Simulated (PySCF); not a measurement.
Gas-phase reaction: 2 Na + Br2 → 2 NaBr

Method: PySCF energies (xtb for GFN2) plus ideal-gas RRHO corrections (1 bar). 'Table' is the NASA 1993 thermochemical table (part measured, part estimated). † marks an energy on the PBE0/def2-TZVP geometry and frequencies; other levels use their own. CCSD(T) freezes the core. 6-31G* has spherical d functions here. Open shells (unrestricted): Na (multiplicity 2); the rest are closed-shell singlets. GFN2 has no spin-polarisation term. For Na the outer core is correlated in a valence basis, which is rough. Br: all electrons, no relativistic terms. CCSD(T) isn't extrapolated to the basis-set limit. The table's entry may be an old estimate for NaBr (not checked at source).

```csv
level,"ΔH°(298 K), kJ"
table,-533.4
CCSD(T)/def2-TZVPP†,?
GFN2-xTB,?
HF/6-31G*,-490.8
M06-2X/def2-TZVP†,-547.3
PBE0/def2-SVP†,?
ωB97M-V/def2-TZVP†,-532.3
```

Question: What belongs in the gaps?

Answer: 
- CCSD(T)/def2-TZVPP†, ΔH°(298 K), kJ: -517.5
- GFN2-xTB, ΔH°(298 K), kJ: -607.6
- PBE0/def2-SVP†, ΔH°(298 K), kJ: -503.6
